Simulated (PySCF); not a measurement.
Gas-phase reaction: 2 Cl + 3 InF = 2 InCl + InF₃

Computed with PySCF and rigid-rotor harmonic-oscillator thermochemistry at 1 bar. † marks an energy on the PBE0/def2-TZVP geometry and frequencies. MP2 and CCSD(T) freeze the core. Open shells (unrestricted): Cl (multiplicity 2); the rest are closed-shell singlets. Spin-orbit splitting is ignored; it lowers the true energy and changes the entropy of Cl. In: scalar-relativistic def2 core potential, no spin-orbit coupling. MP2 isn't extrapolated to the basis-set limit. CCSD(T) isn't extrapolated to the basis-set limit.

CCSD(T)/def2-TZVPP† gives ΔH°(298 K) = -474 kJ.

Q: What do HF/def2-TZVP†, M06-2X/def2-TZVP†, MP2/def2-TZVPP† give?

A: HF/def2-TZVP†: -368 kJ; M06-2X/def2-TZVP†: -509 kJ; MP2/def2-TZVPP†: -502 kJ. For scale, ΔH°(298 K) is -474 kJ at this level, -499 kJ at ωB97M-V/def2-TZVP†, and runs from -573 to -230 kJ over the 18 levels computed.
